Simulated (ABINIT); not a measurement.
Planning a run of ABINIT 10.8.3 on CdTe (F-43m). The input:

```
acell 3*1.0 Angstrom
rprim 
  0.000000000000 3.240000000000 3.240000000000
  3.240000000000 0.000000000000 3.240000000000
  3.240000000000 3.240000000000 0.000000000000
ntypat 2
znucl 48 52
natom 2
typat 1 2
xred 
  0.000000000000 0.000000000000 0.000000000000
  0.250000000000 0.250000000000 0.250000000000
pp_dirpath "pseudos"
pseudos "Cd.upf, Te.upf"
ecut 47
ngkpt 4 4 4
nshiftk 1
shiftk 0 0 0
kptopt 1
chksymbreak 0
istwfk *1
occopt 1
irdwfk 1
optdriver 4
nband 221
gwcalctyp 0
ecutsigx 47
symsigma 1
nkptgw 1
kptgw 
  0.0000000000 0.0000000000 0.0000000000
bdgw 
  16 22
ecuteps 7
irdscr 1
ppmodel 4
indata_prefix "in"
outdata_prefix "out"
tmpdata_prefix "tmp"
```

```sh
OMP_NUM_THREADS=1 mpirun -n 4 abinit run.abi > log
```

Q: Estimate wall time and host memory on 4 MPI ranks of Arm Neoverse V1, shared host.

It took 15 s; on shared hardware allow 7.6 s to 30 s. Peak host memory was 2.0 GiB.

[Paths, hosts, dates, memory and timing lines, banners, echoed tables and standing remarks are left out of the program output.]

[Logs are printed without paths, hosts, clocks, repeated set-up lines and the standing remarks that a program may print on its own settings, such as how far it seeks lower states.]

[Runs of the session that timed out or met a known fault of the program may be left out.]

[Hosts, paths, dates, database ids (printed as entryN), source tags and the programs' standing remarks are cut or masked in the printed files.]

[G0W0 gaps are taken among the corrected bands and points alone; a level outside them can change the order at an edge.]

[Where the unnamed code stands beside ABINIT at settings called matched, ABINIT's density can come from a denser mesh and the files from another edition; pairs whose starting gaps differed by over 0.03 eV were left out, so agreement reads better than it is.]
